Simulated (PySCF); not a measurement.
Gas-phase reaction: 4 HCHO (formaldehyde) + 4 H = 2 C2H5OH + O2

Computed with PySCF and rigid-rotor harmonic-oscillator thermochemistry at 1 bar. Table values come from the NASA 1993 polynomials. † marks an energy on the PBE0/def2-TZVP geometry and frequencies; other levels use their own. MP2 and CCSD(T) freeze the core. 6-31G* has spherical d functions here. Open shells (unrestricted): H (multiplicity 2), O2 (multiplicity 3); the rest are closed-shell singlets. MP2 isn't extrapolated to the basis-set limit. CCSD(T) isn't extrapolated to the basis-set limit.

Levels: a) PBE/def2-TZVP†; b) CCSD(T)/def2-SVP†; c) LDA/def2-TZVP†; d) HF/6-31G*; e) MP2/def2-SVP†.

Question: Order the levels by the distance of their ΔH°(298 K) from the table for this reaction, closest first.

Answer: a (+23 kJ), b (+75 kJ), e (+108 kJ), c (-164 kJ), d (+225 kJ)

The table gives -908 kJ. The order holds for this reaction alone, and for the 1993 entries, some of which have been revised since.
